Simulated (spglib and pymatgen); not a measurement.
Space group P-6m2 (No. 187); a = b = 5.352 Å, c = 8.906 Å, α = β = 90.00°, γ = 120.00°

```csv
atom,site,symmetry,x,y,z
Zr,1b,-6m2,0.0000,0.0000,0.5000
Mn,6n,.m.,0.5031,0.0062,0.2577
Ga,1f,-6m2,0.6667,0.3333,0.5000
Sn,2g,3m.,0.0000,0.0000,0.1727
Sn,1c,-6m2,0.3333,0.6667,0.0000
Sn,1e,-6m2,0.6667,0.3333,0.0000
Sn,1d,-6m2,0.3333,0.6667,0.5000
```

Problem. Expand the sites to the full conventional cell.

Solution. 13 atoms, in fractional coordinates:

| atom | x | y | z |
|---|---|---|---|
| Zr | 0.0000 | 0.0000 | 0.5000 |
| Mn | 0.5031 | 0.0062 | 0.2577 |
| Mn | 0.5031 | 0.0062 | 0.7423 |
| Mn | 0.5031 | 0.4969 | 0.2577 |
| Mn | 0.5031 | 0.4969 | 0.7423 |
| Mn | 0.9938 | 0.4969 | 0.2577 |
| Mn | 0.9938 | 0.4969 | 0.7423 |
| Ga | 0.6667 | 0.3333 | 0.5000 |
| Sn | 0.0000 | 0.0000 | 0.1727 |
| Sn | 0.0000 | 0.0000 | 0.8273 |
| Sn | 0.3333 | 0.6667 | 0.0000 |
| Sn | 0.6667 | 0.3333 | 0.0000 |
| Sn | 0.3333 | 0.6667 | 0.5000 |

The structure is the DFT-relaxed one (GGA, GGA+U or r2SCAN) of Materials Project entry mp-1215316. Worked out with spglib and pymatgen to 0.01 Å.
